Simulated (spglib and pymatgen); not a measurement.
Space group Pm-3 (No. 200); a = b = c = 4.710 Å, α = β = γ = 90.00°

```
atom  site  symmetry       x       y       z
----  ----  --------  ------  ------  ------
V       6f     mm2..  0.0000  0.5000  0.2441
Si      1a      m-3.  0.0000  0.0000  0.0000
Ge      1b      m-3.  0.5000  0.5000  0.5000
```

The cell is strained by +2 % along [111]; perpendicular directions and fractional coordinates are kept.

Q: Which space group has the crystal after this change?

A: Trigonal, point group -3 (order 6, from 24), Pearson symbol hR8. Sites in one of the equivalent settings:

Space group R-3, hexagonal axes (No. 148); a = 6.6616 Å, b = 6.6616 Å, c = 8.3219 Å, α = 90.00°, β = 90.00°, γ = 120.00°

```tsv
atom	site	symmetry	x	y	z
V	18f	1	0.4147	0.0853	0.0853
Si	3a	-3.	0.0000	0.0000	0.0000
Ge	3b	-3.	0.0000	0.0000	0.5000
```

Structure: Materials Project mp-1216453, relaxed with DFT. (spglib and pymatgen; tolerance 0.01 Å.)
